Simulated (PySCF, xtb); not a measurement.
1,1-difluoropropane (C3H6F2), SMILES CCC(F)F.

GFN2-xTB (xtb 6.7.1) at its own geometry gives an orbital gap of 13.36 eV and a dipole moment of 2.77 D.

Coordinates come from a B3LYP-D3(BJ)/def2-SVP optimisation. One conformer was computed; it need not be the lowest.

Question: What does PySCF with PBE0/def2-TZVP give? (An estimate is asked for; the answer gives what the named calculation found.)

Answer: gap 10.63 eV (levels -9.38 and 1.25 eV), dipole 2.11 D.
